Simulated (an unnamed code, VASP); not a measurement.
# SiBRh3 (Rh3SiB antiperovskite): VASP beside the unnamed code

One calculation is typed for both programs; each brings its own data sets. How far apart do they land? The cell is generated by rule, not measured, and may not be a known phase. The cell is taken from a series of runs on this material, whose earlier steps may have relaxed, scaled, displaced or heated it; both programs get it as it stands.

Method: plane waves, with VASP 6.6.1 beside it; LDA, in the unnamed code.

The structure was built from a prototype and need not be the compound's stable phase.

## (1) The structure

The structure is cubic, space group Pm-3m (No. 221). Conventional cell: a = 3.971 Å, b = 3.971 Å, c = 3.971 Å, α = 90.00°, β = 90.00°, γ = 90.00°. Nearest to Si lie 12 Rh at 2.81 Å. Nearest to Rh lie 2 B at 1.99 Å and 8 Rh at 2.81 Å and 4 Si at 2.81 Å. Nearest to B lie 6 Rh at 1.99 Å. Farther neighbours are not listed.

## (2) the unnamed code: relaxation of cell and atoms, LDA

The unnamed code runs on its default PAW (the set named soft_2) files.

The relaxed volume is the usual yardstick between codes: in a stiff, nearly cubic crystal its relative difference is about their pressure difference at one cell divided by the bulk modulus.

Input file input.yaml:

```yaml
crystal:
  lattice:
    - [3.9710039039, 0.0, 0.0]
    - [0.0, 3.9710039039, 0.0]
    - [0.0, 0.0, 3.9710039039]
  atoms:
    - { symbol: Si, position: [0.0, 0.0, 0.0] }
    - { symbol: Rh, position: [0.5, 0.5, 0.0] }
    - { symbol: Rh, position: [0.5, 0.0, 0.5] }
    - { symbol: Rh, position: [0.0, 0.5, 0.5] }
    - { symbol: B, position: [0.5, 0.5, 0.5] }
kpoints:
  mp_grid: { grid: [6, 6, 6] }
hamiltonian:
  xc: lda
scf:
  occupations: { method: gaussian, width: 0.1 }
output:
  forces: true
  stress: true
  eigenvalues: true
relax:
  adjacent_minimum: "off"
  f_tol: 0.005
  max_steps: 80
  cell: { stress_tol: 0.05 }
```

The run is started by

```
$ dft run input.yaml --threads 4 --pin off --max-ram 16384MiB --backend cpu --events-out ev --progress --plain --runs-dir out
```

Numbers of over 12 decimals in the logs are rounded to 6 here.

Log:

```text
Engine: dft, aarch64-unknown-linux-gnu
Pseudopotentials: kind: paw
Pseudopotential: Si, paw, valence charge 4, recommended cutoff 420 eV (normal), Si.paw
Pseudopotential: Rh, paw, valence charge 17, recommended cutoff 420 eV (normal), Rh.paw
Pseudopotential: B, paw, valence charge 3, recommended cutoff 420 eV (normal), B.paw
Functional definition: SPW92
  exchange = slater_x
  correlation = pw_c
Crystal: 5 atoms, lattice volume = 62.618 Å³
Basis set: ecut = 420 eV, 1237 PW (Γ)
Bands: 35, of which v1, the nominal top of the filled ones, is band 29 counted from 1 (28 counted from 0)
Symmetry: 48 space group operations
Space group: Pm-3m (ITA 221), of the structure as read, at distance tolerance 4.0e-5 Å
k-points: 20 of 216
Non-local potential: Si, projectors of the file, l = 0: 2, l = 1: 2, l = 2: 2
Non-local potential: Rh, projectors of the file, l = 0: 3, l = 1: 2, l = 2: 2, l = 3: 1
Non-local potential: B, projectors of the file, l = 0: 2, l = 1: 2, l = 2: 1
PAW form: soft (Blöchl's): semilocal exchange-correlation on the pseudo side does not see the compensation charge
PAW frozen core: Si, regenerated for the run's functional, and the local potential with it (the file was generated under x = pbe(κ = 0.804, μ = 0.219515), c = pbe(β = 0.066725))
PAW frozen core: Rh, regenerated for the run's functional, and the local potential with it (the file was generated under x = pbe(κ = 0.804, μ = 0.219515), c = pbe(β = 0.066725))
PAW frozen core: B, regenerated for the run's functional, and the local potential with it (the file was generated under x = pbe(κ = 0.804, μ = 0.219515), c = pbe(β = 0.066725))
PAW one-centre angular grid: Si, 110 points (default); XC on 64 Gauss nodes
PAW one-centre angular grid: Rh, 590 points (default); XC on 64 Gauss nodes
PAW one-centre angular grid: B, 110 points (default); XC on 64 Gauss nodes
Initial density: superposition of atomic densities (neutral atoms: chi_scale 0, normalization atom), corrected by the library's trained network
Initial wavefunctions: pseudopotential atomic-orbital guess
Functional: x = slater, c = lda
SCF iter   1: F=—  HF=-19595.289089 eV  |F-HF|=—  |Δ(HF+E_count)|=         —  Δρ=1.42e-2  dr2=9.07e-2  ethr=1.77e-3  ⟨swp⟩=5.3  Hψ=2654  notcnv=0
preconditioner: auto → Kerker (q_TF=auto, 2.694 Å⁻¹)  [metal: Δε(μ)=0.027 eV  Ē_g=6.853 eV  σ=0.100 eV  W_gap=0.15  n_scr=18 (ndim 8)  ℏωp=27.4 eV  f_vac=0.000  D(μ)=2.65/eV (n_scr^D=26)]
SCF iter   2: F=—  HF=-19595.278234 eV  |F-HF|=—  |Δ(HF+E_count)|=   1.09e-2  Δρ=7.61e-3  dr2=3.30e-2  ethr=1.56e-4  ⟨swp⟩=1.0  Hψ=860  notcnv=0
SCF iter   3: F=—  HF=-19595.270349 eV  |F-HF|=—  |Δ(HF+E_count)|=   7.88e-3  Δρ=1.04e-3  dr2=1.29e-3  ethr=5.69e-5  ⟨swp⟩=2.1  Hψ=818  notcnv=0
SCF iter   4: F=—  HF=-19595.270020 eV  |F-HF|=—  |Δ(HF+E_count)|=   3.29e-4  Δρ=2.43e-4  dr2=2.08e-5  ethr=2.22e-6  ⟨swp⟩=2.0  Hψ=957  notcnv=0
SCF iter   5: F=—  HF=-19595.270023 eV  |F-HF|=—  |Δ(HF+E_count)|=   3.33e-6  Δρ=4.58e-5  dr2=9.85e-7  ethr=3.58e-8  ⟨swp⟩=2.3  Hψ=1099  notcnv=0
SCF iter   6: F=-19595.270023 eV  HF=-19595.270023 eV  |F-HF|=1.72e-8  |Δ(HF+E_count)|=   1.25e-7  Δρ=1.10e-5  dr2=4.68e-8  ethr=1.72e-10  ⟨swp⟩=7.6  Hψ=2931  notcnv=0
SCF 1 converged in 6 iterations: F = -19595.270023 eV  dr2 = 4.68e-8
  greatest PAW one-centre occupation: 1.000 electrons in one spin orbital (limit 2), on the Rh atom at site 3 (counted from 0), in its partial waves of l = 0
relax step   1: F+E_penalty+E_count = -19595.27002305 eV  Δ(F+E_penalty+E_count) = +0.000e0 eV  max|allowed force component| = 3.892e-28 eV/Å  Δτ_max = 0.0000 Å  P = -0.144 GPa  Ω = 62.618 Å³  (6 SCF iters, dr2 threshold 1.00e-7 eV, accepted)
[...]
relax step   2: F+E_penalty+E_count = -19595.27007333 eV  Δ(F+E_penalty+E_count) = -5.028e-5 eV  max|allowed force component| = 5.070e-29 eV/Å  Δτ_max = 0.0000 Å  P = +0.014 GPa  Ω = 62.578 Å³  energy of the carried Pulay correction = +3.396e-5 eV  (6 SCF iters, dr2 threshold 5.18e-8 eV, accepted)
[...]
relax step   3: F+E_penalty+E_count = -19595.27000991 eV  Δ(F+E_penalty+E_count) = +6.342e-5 eV  max|allowed force component| = 8.525e-29 eV/Å  Δτ_max = 0.0000 Å  P = +0.013 GPa  Ω = 62.578 Å³  stress off target by 1.33e-2 GPa  SCF on the basis re-selected at this cell (its energy is not comparable with the rows above)  (8 SCF iters)
basis re-selected at this cell: Δ(F+E_penalty+E_count) = +6.342e-5 eV, ΔP = -0.001 GPa vs the last step (what re-selecting the basis moved, of the pressure what is left beyond the Pulay correction that the steps carried, after the strain that the cell walked since its last selection, with what the two solves' SCF thresholds leave and, on support functions, any second-order correction that the steps lacked; it is no m [...]
SCF converged after 8 iterations
Free energy (F): -19595.270010 eV
Harris-Foulkes:  -19595.270010 eV  (|F-HF|=7.28e-12)
Internal energy: -19595.256604 eV  (E = F + TS)
E sigma→0 (E₀):  -19595.263307 eV
Entropy (-TS):   -0.013406 eV (-2.681 meV/atom)
Fermi energy:    18.457451 eV
--- Per-component energies (eV) ---
  E_band       = -388.770898
  E_kinetic    = 1824.552040
  E_local      = -6218.669694  (includes V_loc(G=0)·N_el)
  E_nonlocal   = 1123.188722
  E_hartree    = 2320.153184
  E_xc         = -752.205089
  E_vxc        = -924.531698  (∫ρ·V_xc dr)
  E_paw        = -10953.638557  (= ΣΔE_a)
  E_vpaw       = -833.618993  (= ΣTr[D̂ρ^β])
  E_aug_tail   = 0.002357  (compensation charges beyond the density's cutoff)
  E_ewald      = -6940.637179
  E_core_change = 1.997612  (= ΣΔE_core)
  E_smearing   = -0.013406  (= −TS)
  E_closure    = -0.000000  (closes the sum)
  Σ components = -19595.270010   (vs F -19595.270010, Δ=0.00e0)
--- Forces (eV/Å), atoms counted from 1 ---
  atom   1  Si     0.00000000     0.00000000    -0.00000000
  atom   2  Rh     0.00000000     0.00000000    -0.00000000
  atom   3  Rh    -0.00000000     0.00000000    -0.00000000
  atom   4  Rh     0.00000000     0.00000000     0.00000000
  atom   5  B      0.00000000     0.00000000    -0.00000000
  max |Σ_I F_I| component: 1.21e-28 eV/Å
--- Stress (GPa, compression-positive) ---
        0.013322      -0.000000       0.000000
       -0.000000       0.013322       0.000000
        0.000000       0.000000       0.013322
  P = ⅓ Tr σ = 0.0133 GPa (0.133 kbar)
--- Band table (eV; the first three rows and the last of 20) ---
  k-point 0: bands = [... 25 lower, 16.5704, 16.5704, 18.4836, 18.4836, 18.4836, 18.5031, 19.7969, 19.7969, ... 2 higher]
  k-point 1: bands = [... 25 lower, 16.6653, 16.6653, 18.2586, 18.4842, 18.7801, 18.7801, 19.7693, 20.3026, ... 2 higher]
  k-point 2: bands = [... 25 lower, 16.4359, 16.5704, 17.6340, 18.4854, 19.7807, 19.8834, 19.8834, 21.0555, ... 2 higher]
  k-point 19: bands = [... 25 lower, 15.1765, 16.9695, 16.9695, 18.2864, 18.2864, 18.2864, 18.5222, 21.8516, ... 2 higher]
--- Relaxed structure (2 steps of the walk, 2 accepted, 1 SCFs on fresh bases) ---
  F+E_penalty+E_count = -19595.27000991 eV   max|allowed force component| = 8.525e-29 eV/Å   (the final SCF, on the basis selected at the relaxed cell)
  cell:  # Å, volume = 62.5780 Å³
    - [3.970153, 0, 0]
    - [0, 3.970153, 0]
    - [0, 0, 3.970153]
  atoms:
    - { symbol: Si, position: [0, 0, 0] }
    - { symbol: Rh, position: [0.500000, 0.500000, 0] }
    - { symbol: Rh, position: [0.500000, 0, 0.500000] }
    - { symbol: Rh, position: [0, 0.500000, 0.500000] }
    - { symbol: B, position: [0.500000, 0.500000, 0.500000] }
```

Wall time 2.5 s (4 threads of Arm Neoverse V1, shared host); peak memory 0.38 GiB.

The column dr2 measures how far the density is from self-consistency, as an energy; F and HF (Harris–Foulkes) agree once it is small.

## (3) VASP: relaxation of cell and atoms, LDA

The same cell, functional (in two slightly different forms), mesh and smearing now go to VASP, with its own data sets.

Lines of VASP's logs that name or quote its potential files are left out.

Input file INCAR:

```
SYSTEM = SiBRh3
PREC = Accurate
ENCUT = 500
EDIFF = 1E-07
NELM = 120
ISMEAR = 0
SIGMA = 0.1
LREAL = .FALSE.
ALGO = Normal
GGA = CA
NBANDS = 32
LASPH = .TRUE.
LORBIT = 11
LWAVE = .FALSE.
LCHARG = .FALSE.
ISIF = 3
IBRION = 2
NSW = 80
EDIFFG = -0.005
GGA_COMPAT = .FALSE.
NELMIN = 4
KPAR = 2
```

Input file POSCAR:

```
SiBRh3
1.0
    3.9710040000      0.0000000000      0.0000000000
    0.0000000000      3.9710040000      0.0000000000
    0.0000000000      0.0000000000      3.9710040000
Si Rh B
1 3 1
Direct
    0.0000000000      0.0000000000      0.0000000000
    0.5000000000      0.5000000000      0.0000000000
    0.5000000000      0.0000000000      0.5000000000
    0.0000000000      0.5000000000      0.5000000000
    0.5000000000      0.5000000000      0.5000000000
```

Input file KPOINTS:

```
Automatic mesh
0
Gamma
6 6 6
0 0 0
```

The projector-augmented-wave data sets are Si, Rh_pv and B (LDA family, release 64).

The run is started by

```
$ mpirun -np 2 vasp_std
```

Log:

```text
[banner, memory and clock lines left out]
running    2 mpi-ranks, on    1 nodes
 distrk:  each k-point on    1 cores,    2 groups
 distr:  one band on    1 cores,    1 groups

 POSCAR found type information on POSCAR SiRhB
 POSCAR found :  3 types and       5 ions
 LDA part: xc-table for (Slater(with rela. corr.)+CA(PZ))
 , standard interpolation
 POSCAR, INCAR and KPOINTS ok, starting setup
 FFT: planning ... GRIDC
 FFT: planning ... GRID_SOFT
 FFT: planning ... GRID
 WAVECAR not read
 entering main loop
       N       E                     dE             d eps       ncg     rms          rms(c)
DAV:   1     0.570254121206E+03    0.57025E+03   -0.31149E+04  1280   0.171E+03
DAV:   2    -0.245180999000E+02   -0.59477E+03   -0.58054E+03  1432   0.518E+02
DAV:   3    -0.434541269482E+02   -0.18936E+02   -0.18619E+02  1488   0.982E+01
DAV:   4    -0.436661962205E+02   -0.21207E+00   -0.21196E+00  1408   0.109E+01
DAV:   5    -0.436693911445E+02   -0.31949E-02   -0.31947E-02  1512   0.129E+00    0.293E+01
DAV:   6    -0.405829175711E+02    0.30865E+01   -0.14630E+01  1400   0.264E+01    0.763E+00
DAV:   7    -0.404228891127E+02    0.16003E+00   -0.15432E+00  1416   0.934E+00    0.620E+00
DAV:   8    -0.403865348177E+02    0.36354E-01   -0.98329E-02  1360   0.206E+00    0.261E+00
DAV:   9    -0.403826679506E+02    0.38669E-02   -0.11989E-02  1448   0.619E-01    0.285E-01
DAV:  10    -0.403824766990E+02    0.19125E-03   -0.11807E-03  1352   0.262E-01    0.104E-01
DAV:  11    -0.403824594533E+02    0.17246E-04   -0.61289E-05  1424   0.465E-02    0.376E-02
DAV:  12    -0.403824581268E+02    0.13266E-05   -0.11131E-05  1408   0.213E-02    0.663E-03
DAV:  13    -0.403824577154E+02    0.41136E-06   -0.17634E-06  1408   0.936E-03    0.325E-03
DAV:  14    -0.403824577080E+02    0.74151E-08   -0.91804E-08   776   0.198E-03
   1 F= -.40382458E+02 E0= -.40375713E+02  d E =-.403825E+02
 curvature:   0.00 expect dE= 0.000E+00 dE for cont linesearch  0.000E+00
 trial: gam= 0.00000 g(F)=  0.000E+00 g(S)=  0.217E-02 ort = 0.000E+00 (trialstep = 0.100E+01)
 search vector abs. value=  0.217E-02
 bond charge predicted
       N       E                     dE             d eps       ncg     rms          rms(c)
DAV:   1    -0.404547556858E+02   -0.72298E-01   -0.11606E+00  1296   0.103E+01    0.218E+00
DAV:   2    -0.403898502757E+02    0.64905E-01   -0.43175E-01  1344   0.536E+00    0.620E-01
DAV:   3    -0.403822458466E+02    0.76044E-02   -0.22453E-02  1344   0.121E+00    0.206E-01
DAV:   4    -0.403816586149E+02    0.58723E-03   -0.35746E-03  1312   0.263E-01    0.675E-02
DAV:   5    -0.403816211105E+02    0.37504E-04   -0.18811E-04  1360   0.961E-02    0.410E-02
DAV:   6    -0.403816274374E+02   -0.63269E-05   -0.29244E-05  1344   0.374E-02    0.492E-03
DAV:   7    -0.403816278853E+02   -0.44790E-06   -0.55317E-07  1376   0.487E-03    0.203E-03
DAV:   8    -0.403816278478E+02    0.37536E-07   -0.38914E-08   736   0.176E-03
   2 F= -.40381628E+02 E0= -.40374824E+02  d E =0.829860E-03
 trial-energy change:    0.000830  1 .order    0.000830   -0.002173    0.003832
 step:   0.3618(harm=  0.3618)  dis= 0.00000  next Energy=   -40.382851 (dE=-0.393E-03)
 bond charge predicted
       N       E                     dE             d eps       ncg     rms          rms(c)
DAV:   1    -0.404124291354E+02   -0.30801E-01   -0.47141E-01  1296   0.652E+00    0.143E+00
DAV:   2    -0.403860083124E+02    0.26421E-01   -0.17298E-01  1344   0.339E+00    0.398E-01
DAV:   3    -0.403831108595E+02    0.28975E-02   -0.85441E-03  1344   0.756E-01    0.125E-01
DAV:   4    -0.403828591851E+02    0.25167E-03   -0.14545E-03  1320   0.172E-01    0.386E-02
DAV:   5    -0.403828439337E+02    0.15251E-04   -0.68601E-05  1352   0.554E-02    0.266E-02
DAV:   6    -0.403828465680E+02   -0.26343E-05   -0.11935E-05  1336   0.235E-02    0.248E-03
DAV:   7    -0.403828466864E+02   -0.11841E-06   -0.20237E-07  1184   0.293E-03    0.139E-03
DAV:   8    -0.403828466715E+02    0.14870E-07   -0.18409E-08   696   0.111E-03
   3 F= -.40382847E+02 E0= -.40376080E+02  d E =-.388963E-03
 curvature:  -0.18 expect dE=-0.869E-08 dE for cont linesearch -0.869E-08
 trial: gam= 0.00000 g(F)=  0.228E-64 g(S)=  0.481E-07 ort =-0.102E-04 (trialstep = 0.872E+00)
 search vector abs. value=  0.482E-07
 reached required accuracy - stopping structural energy minimisation
```

Parts of OUTCAR (step 3):

```text
ion  position               nearest neighbor table
   1  0.000  0.000  0.000-   2 2.81   3 2.81   4 2.81   3 2.81   4 2.81   2 2.81   4 2.81   4 2.81
                             2 2.81   3 2.81   3 2.81   2 2.81
   2  0.500  0.500  0.000-   5 1.99   5 1.99   4 2.81   1 2.81   3 2.81   4 2.81   3 2.81   1 2.81
                             3 2.81   3 2.81   1 2.81   4 2.81   4 2.81   1 2.81
   3  0.500  0.000  0.500-   5 1.99   5 1.99   4 2.81   1 2.81   1 2.81   2 2.81   2 2.81   4 2.81
                             2 2.81   2 2.81   1 2.81   4 2.81   1 2.81   4 2.81
   4  0.000  0.500  0.500-   5 1.99   5 1.99   3 2.81   1 2.81   1 2.81   2 2.81   1 2.81   3 2.81
                             1 2.81   2 2.81   3 2.81   2 2.81   2 2.81   3 2.81
   5  0.500  0.500  0.500-   2 1.99   3 1.99   4 1.99   2 1.99   3 1.99   4 1.99

  LATTYP: Found a simple cubic cell.
 ALAT       =     3.9710040000

 Subroutine GETGRP returns: Found 48 space group operations
 (whereof 48 operations were pure point group operations)

The static configuration has the point symmetry O_h .

 Found     20 irreducible k-points:

   k-points           NKPTS =     20   k-points in BZ     NKDIM =     20   number of bands    NBANDS=     32

   dimension x,y,z NGX =    30 NGY =   30 NGZ =   30
   dimension x,y,z NGXF=    60 NGYF=   60 NGZF=   60

   ENCUT  =  500.0 eV  36.75 Ry    6.06 a.u.   7.24  7.24  7.24*2*pi/ulx,y,z

   NELECT =      52.0000    total number of electrons

 k-points in reciprocal lattice and weights: Automatic mesh
   0.00000000  0.00000000  0.00000000       0.005
   0.16666667  0.00000000  0.00000000       0.028
   0.33333333  0.00000000  0.00000000       0.028
   0.50000000  0.00000000  0.00000000       0.014
   0.16666667  0.16666667  0.00000000       0.056
   0.33333333  0.16666667  0.00000000       0.111
   0.50000000  0.16666667  0.00000000       0.056
   0.33333333  0.33333333  0.00000000       0.056
   0.50000000  0.33333333  0.00000000       0.056
[...]
0.50000000  0.50000000  0.33333333       0.028
   0.50000000  0.50000000  0.50000000       0.005

 average (electrostatic) potential at core
       1 -81.5716       2 -71.6987       3 -71.6987       4 -71.6987       5 -27.3107

 E-fermi :  11.1441

 k-point     1 :       0.0000    0.0000    0.0000
  band No.  band energies     occupation
    ...
     23       9.2515      2.00000
     24       9.2515      2.00000
     25      11.1658      0.75870
     26      11.1658      0.75870
     27      11.1658      0.75870
     28      11.1975      0.44954
     29      12.4713      0.00000
     30      12.4713      0.00000
     31      12.4713      0.00000
     32      13.0648      0.00000

 k-point     2 :       0.1667    0.0000    0.0000
  band No.  band energies     occupation
    ...
     22       9.2598      2.00000
     23       9.3623      2.00000
     24       9.3623      2.00000
     25      10.9541      1.99279
     26      11.1664      0.75225
     27      11.4639      0.00001
     28      11.4639      0.00001
     29      12.4457      0.00000
     30      12.9767      0.00000
     31      12.9767      0.00000
    ...

 k-point     3 :       0.3333    0.0000    0.0000
  band No.  band energies     occupation
    ...
     22       9.1315      2.00000
     23       9.1315      2.00000
     24       9.2508      2.00000
     25      10.3320      2.00000
     26      11.1676      0.73911
     27      12.4617      0.00000
     28      12.5652      0.00000
     29      12.5652      0.00000
     30      13.7307      0.00000
     31      13.7307      0.00000
    ...

  Total       -0.0012885     -0.0012885     -0.0012885      0.0000000     -0.0000000     -0.0000000
  in kB       -0.0328747     -0.0328747     -0.0328747      0.0000000     -0.0000000     -0.0000000
  external PRESSURE =      -0.0328747 kB  Pullay stress =       0.0000000 kB

  energy-cutoff  :      500.00
  volume of cell :       62.80
      direct lattice vectors                 reciprocal lattice vectors
     3.974802017  0.000000000  0.000000000     0.251584858 -0.000000000 -0.000000000
     0.000000000  3.974802017  0.000000000    -0.000000000  0.251584858  0.000000000
     0.000000000 -0.000000000  3.974802017    -0.000000000 -0.000000000  0.251584858

 POSITION                                       TOTAL-FORCE (eV/Angst)
 -----------------------------------------------------------------------------------
      0.00000      0.00000      0.00000        -0.000000      0.000000      0.000000
      1.98740      1.98740      0.00000        -0.000000      0.000000      0.000000
      1.98740      0.00000      1.98740        -0.000000     -0.000000      0.000000
      0.00000      1.98740      1.98740         0.000000     -0.000000      0.000000
      1.98740      1.98740      1.98740        -0.000000      0.000000      0.000000
 -----------------------------------------------------------------------------------
    total drift:                                0.000000      0.000000     -0.000000

  FREE ENERGIE OF THE ION-ELECTRON SYSTEM (eV)
  ---------------------------------------------------
  free  energy   TOTEN  =       -40.3828466715 eV

  energy  without entropy=      -40.3693127726  energy(sigma->0) =      -40.37607972

 reached required accuracy - stopping structural energy minimisation

 total charge
# of ion       s       p       d       tot
------------------------------------------
    1        0.728   0.670   0.000   1.398
    2        0.358   6.336   7.347  14.042
    3        0.358   6.336   7.347  14.042
    4        0.358   6.336   7.347  14.042
    5        0.811   1.305   0.000   2.116
--------------------------------------------------
tot          2.614  20.983  22.042  45.639

[... 3 further parts left out ...]
```

CONTCAR:

```
SiBRh3
   1.00000000000000
     3.9748020167936313    0.0000000000000000    0.0000000000000000
     0.0000000000000000    3.9748020167936313    0.0000000000000000
     0.0000000000000000   -0.0000000000000000    3.9748020167936313
  Si              Rh              B
     1     3     1
Direct
     0.0000000000000000    0.0000000000000000    0.0000000000000000
     0.5000000000000000    0.5000000000000000    0.0000000000000000
     0.5000000000000000    0.0000000000000000    0.5000000000000000
     0.0000000000000000    0.5000000000000000    0.5000000000000000
     0.5000000000000000    0.5000000000000000    0.5000000000000000
```

## (4) Differences

Known differences besides the potentials themselves: the two LDA forms differ slightly; the data sets hold 58 valence electrons in the unnamed code (on its default PAW (the set named soft_2) files) and 52 in VASP; the cutoff is 420 eV in the unnamed code and 500 eV in VASP; VASP's log shows a relativistic correction to its local exchange, the unnamed code's none; the unnamed code adds a Pulay correction to the stress that steers its cell, VASP none. Total energies have different zeros and are not compared.

Compared:

| quantity | unnamed code | VASP | difference |
| --- | --- | --- | --- |
| volume (Å³) | 62.58 | 62.80 | -0.35 % |
| edge a after relaxation, in the typed setting (Å) | 3.970 | 3.975 | -0.12 % |

[end of part 1 of 2]

[Lines on the potential files, build, host, timing and source positions are cut from VASP's logs without a mark.]

[Logs are printed without paths, hosts, clocks, repeated set-up lines and the standing remarks that a program may print on its own settings, such as how far it seeks lower states.]

[Hosts, paths, dates, database ids (printed as entryN), source tags and the programs' standing remarks are cut or masked in the printed files.]

[VASP runs that did not converge can be left out without a line of their own.]
